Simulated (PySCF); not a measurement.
Gas-phase reaction: InH + InF₃ ⇌ 2 InF + HF

Energies from PySCF, thermal terms from the rigid-rotor harmonic-oscillator model, ideal gas at 1 bar. † marks an energy on the PBE0/def2-TZVP geometry and frequencies. MP2 and CCSD(T) freeze the core. All species are closed-shell singlets. B3LYP is the form with VWN-RPA correlation. In: scalar-relativistic def2 core potential, no spin-orbit coupling. InH: computed as isolated molecules; such fragments, hydroxides, amides, oligomers or adducts are transient or little studied in the gas. MP2 isn't extrapolated to the basis-set limit; its ΔH°(298 K) is -119.8 kJ in def2-SVP and -181.7 kJ in def2-TZVPP. CCSD(T) isn't extrapolated to the basis-set limit; its ΔH°(298 K) is -136.6 kJ in def2-SVP and -165.7 kJ in def2-TZVPP. The harmonic model lacks anharmonicity and excited electronic states, which grow with temperature; levels with a mode under 35 cm⁻¹ are left out.

ΔH° and ΔS° at 298 K: B3LYP/def2-TZVP† -188 kJ, 129 J/K; BLYP/def2-TZVP† -196 kJ, 129 J/K; CCSD(T)/def2-SVP† -137 kJ, 129 J/K; CCSD(T)/def2-TZVPP† -166 kJ, 129 J/K; MP2/def2-TZVPP† -182 kJ, 129 J/K; PBE/def2-TZVP† -177 kJ, 129 J/K.

**Question.** With the heat capacities included, give log10 K (1 bar) at 600, 800, 1000, 1800, 2000 K from B3LYP/def2-TZVP†, BLYP/def2-TZVP†, CCSD(T)/def2-SVP†, CCSD(T)/def2-TZVPP†, MP2/def2-TZVPP†, PBE/def2-TZVP†.

**Answer.** 
```
T (K)  B3LYP/def2-TZVP†  BLYP/def2-TZVP†  CCSD(T)/def2-SVP†  CCSD(T)/def2-TZVPP†  MP2/def2-TZVPP†  PBE/def2-TZVP†
-----  ----------------  ---------------  -----------------  -------------------  ---------------  --------------
600                23.0             23.8               18.6                 21.1             22.5            22.1
800                18.9             19.4               15.5                 17.4             18.5            18.2
1000               16.4             16.8               13.7                 15.2             16.0            15.8
1800               11.8             12.0               10.3                 11.1             11.6            11.4
2000               11.2             11.4                9.8                 10.6             11.0            10.9
```
